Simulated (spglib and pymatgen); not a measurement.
```yaml
crystal:
  lattice:
    - [0.00000, 5.22051, 5.22051]
    - [5.22051, 0.00000, 5.22051]
    - [5.22051, 5.22051, 0.00000]
  atoms:
    - { symbol: Cs, position: [0.75000, 0.75000, 0.75000] }
    - { symbol: Cs, position: [0.25000, 0.25000, 0.25000] }
    - { symbol: Ag, position: [0.50000, 0.50000, 0.50000] }
    - { symbol: Au, position: [0.00000, 0.00000, 0.00000] }
    - { symbol: Cl, position: [0.75334, 0.24666, 0.24666] }
    - { symbol: Cl, position: [0.24666, 0.75334, 0.75334] }
    - { symbol: Cl, position: [0.24666, 0.75334, 0.24666] }
    - { symbol: Cl, position: [0.75334, 0.24666, 0.75334] }
    - { symbol: Cl, position: [0.24666, 0.24666, 0.75334] }
    - { symbol: Cl, position: [0.75334, 0.75334, 0.24666] }
```

Question: Give the reciprocal lattice vectors (with 2π) and the volume of the Brillouin zone.

Answer: rows in 1/Å:
```
-0.6018   0.6018   0.6018
 0.6018  -0.6018   0.6018
 0.6018   0.6018  -0.6018
```

Zone volume 0.8717 Å⁻³.

Question: Reduce the Γ-centred 4×4×4 Monkhorst–Pack mesh by symmetry and time reversal: how many points are left?

Answer: 8 of 64.

Question: Give a standard band path and its points in this reciprocal basis.

Answer: One answer among several that fit: the path of Hinuma et al. (seekpath, lattice type cF2): Γ–X, X–U, K–Γ, Γ–L, L–W, W–X.

```csv
point,k1,k2,k3
Γ,0.0000,0.0000,0.0000
X,0.5000,0.0000,0.5000
U,0.6250,0.2500,0.6250
K,0.3750,0.3750,0.7500
L,0.5000,0.5000,0.5000
W,0.5000,0.2500,0.7500
```

Coordinates from mp-568448 of the Materials Project (computed, not measured). (spglib and pymatgen; tolerance 0.01 Å.)
